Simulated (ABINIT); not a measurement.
ABINIT 10.0.3, DFT, PBE, plane waves, JTH v2.0 PBE PAW: CaPbF6 (from the phase in space group 225, mp-20463) (F6CaPb), 8 atoms. Basis and mesh were picked for this test and aren't claimed converged.

```yaml
cell: 6.11, 6.11, 6.11 Å; 60, 60, 60°
task: scf
ecut: 17.5 Ha
pawecutdg: 35 Ha
nband: 40
k mesh (ngkpt): 4×4×4
shiftk: 0×0×0
nstep: 100
tolvrs: 1e-09
occopt: 7
tsmear: 0.002 Ha
prtwf: 0
prtden: 0
paral_kgb: 1
ranks over k-points and spins (np_spkpt): 2
ranks over bands (npband): 1
ranks over FFT planes (npfft): 1
bands a rank in one block (bandpp): 40
wfoptalg: 114
nline: 4 (default)
kptopt: 1 (default)
k-points after symmetry: 8
bands: 40
symmetry_operations: 48
```

Settings of this run: diemac = 12, diemix = 0.2, npulayit = 7, iprcel = 0, iscf = 17, dielng = 1.07748; 2 ranks.

```tsv
iteration	deltaE (Ha)	residm	nres2
1	-2.450E+02	1.148E-03	5.490E+01
2	1.121E-01	1.751E-05	1.844E+01
3	5.712E-02	8.030E-06	4.491E+00
4	9.167E-03	7.840E-04	3.178E-01
5	-1.877E-04	1.230E-04	2.254E-01
6	-3.407E-05	1.300E-05	1.341E-02
7	-4.674E-05	3.387E-05	5.691E-03
8	-9.642E-05	9.016E-05	6.642E-04
9	-2.979E-05	3.092E-05	1.264E-04
10	-3.911E-06	2.519E-05	5.207E-05
11	-4.118E-06	5.105E-06	2.489E-05
12	-1.320E-06	3.063E-06	1.578E-05
13	-8.940E-07	2.937E-06	1.004E-05
14	-4.528E-07	1.489E-06	6.428E-06
15	-2.941E-07	1.398E-06	4.112E-06
16	-1.623E-07	4.666E-07	2.631E-06
17	-9.287E-08	3.131E-07	1.684E-06
18	-5.349E-08	3.593E-07	1.078E-06
19	-3.209E-08	1.745E-07	6.897E-07
20	-1.885E-08	1.263E-07	4.414E-07
21	-1.172E-08	4.805E-08	2.825E-07
22	-7.422E-09	7.938E-08	1.808E-07
23	-4.666E-09	1.688E-08	1.157E-07
24	-3.005E-09	2.940E-08	7.406E-08
25	-1.934E-09	8.323E-09	4.740E-08
26	-1.243E-09	1.579E-08	3.033E-08
27	-8.031E-10	5.499E-09	1.941E-08
28	-5.286E-10	4.878E-09	1.242E-08
29	-3.458E-10	3.948E-09	7.952E-09
30	-2.243E-10	2.220E-09	5.089E-09
31	-1.521E-10	1.856E-09	3.257E-09
32	-9.271E-11	1.444E-09	2.084E-09
33	-6.708E-11	8.384E-10	1.334E-09
34	-4.857E-11	6.643E-10	8.538E-10
```

It converged after 34 SCF iterations.

Question: The cycle is slow. Which setting should be changed?

Answer: This is not unique; one that fits is diemix = 0.7 (default) (11 SCF iterations), all else kept. The other changes of this size gave: diemix = 0.4 (16). The first change moves the result by: energy under 0.001 meV/atom, forces (largest component) 0.0054 meV/Å, pressure under 0.001 GPa. Counts are of single runs.
